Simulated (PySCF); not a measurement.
Gas-phase reaction: 3 CH₃SH + 4 C₂H₂ (acetylene) → 3 CS + 4 C₂H₅

Energies from PySCF (xtb for GFN2), thermal terms from the rigid-rotor harmonic-oscillator model, ideal gas at 1 bar. † marks an energy on the PBE0/def2-TZVP geometry and frequencies; other levels use their own. CCSD(T) freezes the core. Open shells (unrestricted): C₂H₅ (multiplicity 2); the rest are closed-shell singlets. GFN2 has no spin-polarisation term. CCSD(T) isn't extrapolated to the basis-set limit. Warning, large T1 diagnostic: CS (CCSD(T)/def2-SVP†).

| level | ΔH°(298 K), kJ |
|---|---|
| CCSD(T)/def2-SVP† | 361 |
| GFN2-xTB | ? |
| M06-2X/def2-TZVP† | ? |
| PBE0/def2-SVP† | 386 |
| ωB97M-V/def2-TZVP† | 468 |
| ωB97X-V/def2-TZVP† | ? |

Question: What belongs in the gaps?

Answer: 
- GFN2-xTB, ΔH°(298 K), kJ: 842
- M06-2X/def2-TZVP†, ΔH°(298 K), kJ: 500
- ωB97X-V/def2-TZVP†, ΔH°(298 K), kJ: 461
